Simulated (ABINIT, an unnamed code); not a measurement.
An unnamed-code input for a self-consistent single point of Mo (Im-3m, 1 atom in the cell) (DFT, PBE with spin-orbit coupling, plane waves, PAW files):

Input for the unnamed code:
```yaml
crystal:
  lattice:
    - [-1.55783600, 1.55783600, 1.55783600]
    - [1.55783600, -1.55783600, 1.55783600]
    - [1.55783600, 1.55783600, -1.55783600]
  atoms:
    - { symbol: Mo, position: [0.00000000, 0.00000000, 0.00000000] }
kpoints:
  mp_grid: { grid: [10, 10, 10] }
hamiltonian:
  xc: pbe
  pseudopotentials: { paw: { folder: ./paw }, kind: paw_fr }
magnetization:
  noncollinear: true
  spin_orbit: true
scf:
  occupations: { method: gaussian, width: 0.0037 Ry }
output:
  forces: true
  eigenvalues: true
  stress: true
```

**Question.** Write the same calculation as an input for ABINIT.

**Answer.** One input that does it (others would too):

```
# Mo, PseudoDojo nc-fr-04 PBE standard
pp_dirpath "./"
pseudos "Mo.upf"
acell 2.6982511019 2.6982511019 2.6982511019 Angstrom
rprim
        -0.5773502692    0.5773502692    0.5773502692
         0.5773502692   -0.5773502692    0.5773502692
         0.5773502692    0.5773502692   -0.5773502692
natom 1
ntypat 1
znucl 42
typat 1
xcart    0.0000000000    0.0000000000    0.0000000000
ecut 40 Ha
nspinor 2
nspden 1
occopt 7
tsmear 0.05 eV
nband 24
kptopt 1
ngkpt 10 10 10
nshiftk 1
shiftk 0 0 0
nstep 60
tolvrs 1.0e-12
prtwf 0
prtden 0
prtvol 1
enunit 1
```

Basis settings and potentials, where a program has them, do not carry over. This input uses DFT, PBE, spin-orbit coupling, plane waves, norm-conserving pseudopotentials (PseudoDojo nc-fr-04 PBE standard). The width in Ry is rounded to four decimals. Both were run: pressure 11.59 GPa in the unnamed code and 12.16 in ABINIT. The unnamed code's pressure is the one without its finite-basis correction.

On the unnamed code: the starting cell comes from a database of computed structures (which also holds hypothetical and non-ambient phases and stackings), without a prior relaxation at this level. Its lattice was rescaled by a random factor within 2.5 % of one. With a pressure of about 12 GPa the cell is away from its equilibrium volume at this level.

On ABINIT: the starting cell comes from a database of computed structures (which also holds hypothetical and non-ambient phases and stackings), without a prior relaxation at this level. Its lattice was rescaled by a random factor within 2.5 % of one. With a pressure of about 12 GPa the cell is away from its equilibrium volume at this level.
